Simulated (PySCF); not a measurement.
C2H3BF2O, SMILES FB1OC[C@H]1F. The structure is a stationary point at PBE-D3(BJ)/def2-SVP. The structure was generated by enumeration; whether it is a known compound was not checked.

Computed equilibrium geometry at PBE-D3(BJ)/def2-SVP (PySCF confirms it by a frequency run) as a Z-matrix:
```
C
F 1 1.3836
H 1 1.1120 2 109.33
C 1 1.5470 3 113.22 2 130.56
H 4 1.1088 1 112.73 3 -133.98
H 4 1.1092 5 110.65 1 -133.44
O 4 1.4754 5 110.85 6 -122.59
B 7 1.3714 4 90.23 5 -111.75
F 8 1.3236 7 125.65 4 175.48
```
